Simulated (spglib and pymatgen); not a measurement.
## Nd$_{2}$TeO$_{2}$ in I4/mmm

Space group I4/mmm (No. 139); a = b = 4.0601 Å, c = 12.9227 Å, α = β = γ = 90.00°

```
atom  site  symmetry       x       y       z
----  ----  --------  ------  ------  ------
Nd      4e       4mm  0.0000  0.0000  0.3400
Te      2a     4/mmm  0.0000  0.0000  0.0000
O       4d      -4m2  0.0000  0.5000  0.2500
```

### Question
List all atoms of the conventional cell.

### Answer
10 atoms, in fractional coordinates:

```csv
atom,x,y,z
Nd,0.0000,0.0000,0.3400
Nd,0.0000,0.0000,0.6600
Nd,0.5000,0.5000,0.1600
Nd,0.5000,0.5000,0.8400
Te,0.0000,0.0000,0.0000
Te,0.5000,0.5000,0.5000
O,0.0000,0.5000,0.2500
O,0.0000,0.5000,0.7500
O,0.5000,0.0000,0.2500
O,0.5000,0.0000,0.7500
```

Coordinates from mp-5459 of the Materials Project (computed, not measured). By spglib and pymatgen, symprec 0.01 Å.
